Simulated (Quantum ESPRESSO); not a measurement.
# GdTlS2: parallel and opposed starts

Wanted: the moments of GdTlS2 and the energy of each order that was tried.

Method: PBE; plane waves with SSSP 1.3 efficiency PBE potentials, no spin-orbit coupling, in Quantum ESPRESSO 7.5.

This is a report of a sequence of runs, with most program output left out.

**1. The structure**

Symmetry: R-3m, No. 166, trigonal system. The conventional cell has a = 4.067 Å, b = 4.067 Å, c = 22.461 Å, α = 90.00°, β = 90.00°, γ = 120.00°. Nearest to Gd lie 6 S at 2.79 Å. Nearest to Tl lie 6 S at 3.25 Å. Nearest to S lie 3 Gd at 2.79 Å and 3 Tl at 3.25 Å. Farther neighbours and most contacts between anions are not listed.

The cell comes from Materials Project 2023-11-01, a database of computed structures, and need not be the stable phase.

**2. Run 1 (ferro +)**

The signs are those of the starting moments on the seeded atoms, the atoms that are given a moment.

The input, pw.in:

```
&CONTROL
  calculation = 'scf'
  prefix = 'pwscf'
  outdir = './tmp'
  pseudo_dir = './pseudo'
  disk_io = 'nowf'
  tprnfor = .true.
  tstress = .true.
/
&SYSTEM
  ibrav = 0
  nat = 4
  ntyp = 3
  ecutwfc = 50
  ecutrho = 400
  nbnd = 34
  occupations = 'smearing'
  smearing = 'fd'
  degauss = 0.00367493
  nspin = 2
  starting_magnetization(1) = 0.3889
  starting_magnetization(2) = 0
  starting_magnetization(3) = 0
/
&ELECTRONS
  conv_thr = 8d-09
  electron_maxstep = 150
  mixing_beta = 0.3
/
ATOMIC_SPECIES
Gd    157.2500 Gd.paw.z_18.atompaw.wentzcovitch.v1.2.upf
Tl    204.3800 Tl_pbe_v1.2.uspp.F.UPF
S      32.0600 s_pbe_v1.4.uspp.F.UPF
CELL_PARAMETERS angstrom
   2.0336522388    1.1741296675    7.4869391029
  -2.0336522388    1.1741296675    7.4869391029
   0.0000000000   -2.3482593351    7.4869391029
ATOMIC_POSITIONS crystal
Gd      0.0000000000    0.0000000000    0.0000000000
Tl      0.5000000000    0.5000000000    0.5000000000
S       0.2666503400    0.2666503400    0.2666503400
S       0.7333496600    0.7333496600    0.7333496600
K_POINTS automatic
6 6 6 0 0 0
```

The run is started by

```console
OMP_NUM_THREADS=1 mpirun -n 4 pw.x -nk 4 -in pw.in > pw.out
```

Run time: 4.1 min. Hardware: 4 MPI ranks of Arm Neoverse V1, shared host; peak memory 1.7 GiB; 17 min of CPU time.

Spin moment in the atom's sphere by atom:

```csv
atom,spin moment in the atom's sphere (μB)
Gd1,6.90
Tl2,0.00
S3,-0.01
S4,-0.01
```

Read from the output:

```
smearing term TS       : 6.28e-6 eV
pressure               : 0.5425 GPa
magnetization          : 7 μB
absolute magnetization : 7.044 μB
final state            : ferromagnetic
```

Spin density in the ac plane of the conventional cell at fractional y = 0.000, with atoms of Gd and Tl and S within 0.2 Å of it.

Ten even steps from '0' (0.00 × 1e0 e/Å³) to '9' (5.79 × 1e0 e/Å³), each cell a mean:
```
64100000000025
00000000000000
00000000000000
00000000000000
00000000000000
00000000000000
00000000000000
00000000000000
00000000000000
00000000000000
00000000000000
00000000000000
00000000000000
00000000000000
00000000000000
00000000000000
00000000000000
00000000000000
00000000000000
00000000000000
00000000000000
00000000000000
00000000000000
96200000000038
```
Columns run along a (4.1 Å), rows up along c (22.5 Å), edges of the conventional cell, whose origin can differ from the input's. Atoms in or near the plane, at fractional coordinates: Gd at (0.00, 0.00), Tl at (0.00, 0.50), S at (0.00, 0.27), S at (0.00, 0.73).

Valence density in the ac plane of the conventional cell at fractional y = 0.000, with atoms of Gd and Tl and S within 0.2 Å of it. It is the smooth field of the valence electrons, not physical close to the nuclei.

Ten steps, logarithmic in the rise over the least value, from '0' (0.02 × 1e0 e/Å³) to '9' (8.32 × 1e0 e/Å³), each cell a mean:
```
98642222123579
11112223221111
00001112111000
00001222211000
11111122211111
44432100012344
55542110123555
43322222222233
00011233221100
00012233321100
32211111111123
67742100013577
77642100013577
22111122111112
00012233321100
11111233221111
44332222222344
55542110123555
44321100112344
00011222211000
00001222211000
00001122211000
32212223222123
99742111123689
```
Columns run along a (4.1 Å), rows up along c (22.5 Å), edges of the conventional cell, whose origin can differ from the input's. Atoms in or near the plane, at fractional coordinates: Gd at (0.00, 0.00), Tl at (0.00, 0.50), S at (0.00, 0.27), S at (0.00, 0.73).

**3. Run 2 (antiferro q=(0,0,1/2) +−)**

This order needs a doubled cell of 8 atoms. The wavevector q is in fractions of the reciprocal vectors of the crystal's primitive cell, as the cells of these inputs are built from it; moments change sign between cells as cos(2π q·R).

The input, pw.in:

```
&CONTROL
  calculation = 'scf'
  prefix = 'pwscf'
  outdir = './tmp'
  pseudo_dir = './pseudo'
  disk_io = 'nowf'
  tprnfor = .true.
  tstress = .true.
/
&SYSTEM
  ibrav = 0
  nat = 8
  ntyp = 4
  ecutwfc = 50
  ecutrho = 400
  nbnd = 56
  occupations = 'smearing'
  smearing = 'fd'
  degauss = 0.00367493
  nspin = 2
  starting_magnetization(1) = 0.3889
  starting_magnetization(2) = -0.3889
  starting_magnetization(3) = 0
  starting_magnetization(4) = 0
/
&ELECTRONS
  conv_thr = 1.6d-08
  electron_maxstep = 150
  mixing_beta = 0.3
/
ATOMIC_SPECIES
Gd1   157.2500 Gd.paw.z_18.atompaw.wentzcovitch.v1.2.upf
Gd2   157.2500 Gd.paw.z_18.atompaw.wentzcovitch.v1.2.upf
Tl    204.3800 Tl_pbe_v1.2.uspp.F.UPF
S      32.0600 s_pbe_v1.4.uspp.F.UPF
CELL_PARAMETERS angstrom
   2.0336522388    1.1741296675    7.4869391029
  -2.0336522388    1.1741296675    7.4869391029
   0.0000000000   -4.6965186702   14.9738782058
ATOMIC_POSITIONS crystal
Gd1     0.0000000000    0.0000000000    0.0000000000
Gd2     0.0000000000    0.0000000000    0.5000000000
Tl      0.5000000000    0.5000000000    0.2500000000
Tl      0.5000000000    0.5000000000    0.7500000000
S       0.2666503400    0.2666503400    0.1333251700
S       0.2666503400    0.2666503400    0.6333251700
S       0.7333496600    0.7333496600    0.3666748300
S       0.7333496600    0.7333496600    0.8666748300
K_POINTS automatic
6 6 3 0 0 0
```

Run time: 18 min. Hardware: 4 MPI ranks; peak memory 3.5 GiB.

Spin moment in the atom's sphere by atom:

```csv
atom,spin moment in the atom's sphere (μB)
Gd1,6.89
Gd2,-6.89
Tl3,0.00
Tl4,0.00
S5,0.00
S6,0.00
S7,0.00
S8,0.00
```

Read from the output:

| Quantity | Value |
| --- | --- |
| smearing term TS | 1.41e-6 eV |
| pressure | 0.546 GPa |
| magnetization | 0 μB |
| absolute magnetization | 14.05 μB |
| final state | antiferromagnetic |

Spin density in the ac plane at fractional y = 0.000, with atoms of Gd within 0.2 Å of it.

Ten even steps from '_' (-8.77 × 1e0 e/Å³) to '@' (8.77 × 1e0 e/Å³), each cell a mean:
```
%%@@##++++++++++++==++++++++++++++++++++++**
++******++++++++++========++++++++++++++++++
++++++++++++++++++++========++++++++++++++++
++++++++++++++++++++==========++++++====++++
====++++++++++++++++++++======++++++++======
==============++++++++++====++++++++++++++==
++++============++++============++++++++++++
++++++========++++++++======================
==============++++++++++====================
==================++++++++==================
====================++++++============::::--
..--====================================::__
..__::============++======================--
==------==========++++++++==================
====================++++++++================
====================++++++++++======++++====
++++====================++++++========++++++
++++++++++++++==========++++==============++
====++++++++++++====++++++++++++============
======++++++++========++++++++++++++++++++++
++++++++++++++==========++++++++++++++++++++
++++++++++++++++++========++++++++++++++++++
++++++++++++++++++++======++++++++++++####**
%%**++++++++++++++++++++++++++++++++++++##@@
```
Columns run along a (7.8 Å), rows up along c (15.7 Å). Atoms in or near the plane, at fractional coordinates: Gd at (0.00, 0.00), Gd at (0.00, 0.50).

Valence density in the ac plane at fractional y = 0.000, with atoms of Gd within 0.2 Å of it. It is the smooth field of the valence electrons, not physical close to the nuclei.

Ten steps, logarithmic in the rise over the least value, from '_' (0 e/Å³) to '@' (12 e/Å³), each cell a mean:
```
@@@@%%**--..__________________________::++%%
++##%%%%**--..........____________________::
__::==++++==--::::::::::....________________
__....::::::::....::------::::..____________
____....::::::........::------::..__________
______..::::--::::......::::----::::..______
________..::------::::......::::::::::..____
__________....::------::........::::::....__
______________..::::----::::..::----::::..__
__________________....::::::::::--++****==::
++::____________________........::==##%%%%##
@@##==..__________________________..--**@@@@
@@@@%%**--..__________________________::++%%
++##%%%%**--..........____________________::
__::==++++==--::::::::::....________________
__....::::::::....::------::::..____________
____....::::::........::------::..__________
______..::::--::::......::::----::::..______
________..::------::::......::::::::::..____
__________....::------::........::::::....__
______________..::::----::::..::----::::..__
__________________....::::::::::--++****==::
++::____________________........::==##%%%%##
@@##==..__________________________..--**@@@@
```
Columns run along a (7.8 Å), rows up along c (15.7 Å). Atoms in or near the plane, at fractional coordinates: Gd at (0.00, 0.00), Gd at (0.00, 0.50).

**4. Run 3 (no spin polarisation)**

The input, pw.in:

```
&CONTROL
  calculation = 'scf'
  prefix = 'pwscf'
  outdir = './tmp'
  pseudo_dir = './pseudo'
  disk_io = 'nowf'
  tprnfor = .true.
  tstress = .true.
/
&SYSTEM
  ibrav = 0
  nat = 4
  ntyp = 3
  ecutwfc = 50
  ecutrho = 400
  nbnd = 30
  occupations = 'smearing'
  smearing = 'fd'
  degauss = 0.00367493
/
&ELECTRONS
  conv_thr = 8d-09
  electron_maxstep = 150
  mixing_beta = 0.3
/
ATOMIC_SPECIES
Gd    157.2500 Gd.paw.z_18.atompaw.wentzcovitch.v1.2.upf
Tl    204.3800 Tl_pbe_v1.2.uspp.F.UPF
S      32.0600 s_pbe_v1.4.uspp.F.UPF
CELL_PARAMETERS angstrom
   2.0336522388    1.1741296675    7.4869391029
  -2.0336522388    1.1741296675    7.4869391029
   0.0000000000   -2.3482593351    7.4869391029
ATOMIC_POSITIONS crystal
Gd      0.0000000000    0.0000000000    0.0000000000
Tl      0.5000000000    0.5000000000    0.5000000000
S       0.2666503400    0.2666503400    0.2666503400
S       0.7333496600    0.7333496600    0.7333496600
K_POINTS automatic
6 6 6 0 0 0
```

Run time: 4.3 min. Hardware: 4 MPI ranks; peak memory 1.5 GiB; 17 min of CPU time.

Read from the output:

* smearing term TS: 0.2026 eV
* pressure: -0.4813 GPa
* final state: non-magnetic (no spin polarisation)

**5. Ranking**

An order is kept where moments of 0.15 μB or more survive with the typed signs; meshes match where a doubled cell samples the same k points as the first cell.

Orders:

```csv
start,final state,typed order kept,energy over the lowest (meV a seeded atom),largest site moment (μB),net moment (μB a cell of the first run),mesh matched,CPU time (s)
ferro +,ferromagnetic,yes,5.707,6.895,7,yes,994.9
"antiferro q=(0,0,1/2) +-",antiferromagnetic,yes,0,6.888,0,yes,4332
no spin polarisation,non-magnetic,-,7763,0,0,yes,1022
```

**6. Results**

* lowest state found: antiferromagnetic (from antiferro q=(0,0,1/2) +-)
* largest site moment: 6.89 μB
* next state with moments: ferromagnetic, 5.71 meV a seeded atom higher
* state without moments: 7763 meV a seeded atom higher

In words: Forming the moments gains more than four times the spread of the orders, as local moments do. Only these 3 starts were compared; other wavevectors, canted and longer-period orders were not. The 4f shell is half filled, so the spin-only picture is fair. Without a U the 4f states are treated as itinerant, which they seldom are.

[Logs and program files are shortened in this print: banners, set-up blocks, solver, clock and traceback lines can be left out without a mark of their own.]

[Logs are printed without paths, hosts, clocks, repeated set-up lines and the standing remarks that a program may print on its own settings, such as how far it seeks lower states.]

[Hosts, paths, dates, database ids (printed as entryN), source tags and the programs' standing remarks are cut or masked in the printed files.]

[Where a cell is said to come from a database of computed structures, the database is the Materials Project.]
